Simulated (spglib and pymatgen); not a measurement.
```cif
data_H40Cs16Mg12
_chemical_formula_sum 'Cs16 Mg12 H40'
_space_group_name_H-M_alt 'Cmce'
_space_group_IT_number 64
_space_group_name_Hall '-C 2ac 2'
_cell_length_a 6.23814
_cell_length_b 14.73090
_cell_length_c 13.69286
_cell_angle_alpha 90.000
_cell_angle_beta 90.000
_cell_angle_gamma 90.000
loop_
_atom_site_label
_atom_site_type_symbol
_atom_site_symmetry_multiplicity
_atom_site_Wyckoff_symbol
_atom_site_fract_x
_atom_site_fract_y
_atom_site_fract_z
_atom_site_occupancy
Cs1 Cs 8 f 0.00000 0.24570 0.10590 1
Cs2 Cs 8 f 0.00000 0.04630 0.36070 1
Mg1 Mg 8 f 0.00000 0.38240 0.34410 1
Mg2 Mg 4 a 0.00000 0.00000 0.00000 1
H1 H 16 g 0.29440 0.40530 0.03950 1
H2 H 8 f 0.00000 0.25450 0.35310 1
H3 H 8 f 0.00000 0.02310 0.14160 1
H4 H 8 e 0.25000 0.39110 0.25000 1
```

Question: Which lines does a powder of this crystal give with Cu Kα radiation (λ = 1.54184 Å)?

Answer: Simulated powder pattern, Cu Kα, λ = 1.54184 Å (kinematic, ideal powder, no thermal factors, no anomalous dispersion; the 30 strongest lines at most, above 1 %, up to 2θ = 90°):

```csv
2θ (°),I/Imax (%),hkl
13.65,4.6,(021)
16.74,13,(111)
20.18,17,(112)
23.96,7.1,(131)
24.17,15,(040)
24.92,20,(113)
25.04,6.1,(041)
26.03,26,(004)
26.52,100,(132)
28.62,31,(200)
30.33,13,(133)
30.40,8.9,(114)
35.81,7.3,(044)
37.21,6.3,(061)
37.80,10,(240)
39.07,19,(204)
41.42,6.3,(026)
45.46,4.5,(064)
46.22,13,(136)
46.47,6.4,(244)
47.49,16,(172)
47.60,5.9,(261)
49.43,18,(332)
51.12,6.7,(226)
54.61,5.4,(264)
56.07,4.6,(118)
61.78,5.4,(176)
63.41,5.2,(336)
64.45,6.4,(372)
76.78,4.5,(2 10 4)
```

Structure: Materials Project mp-697948, relaxed with DFT. (spglib and pymatgen; tolerance 0.01 Å.)
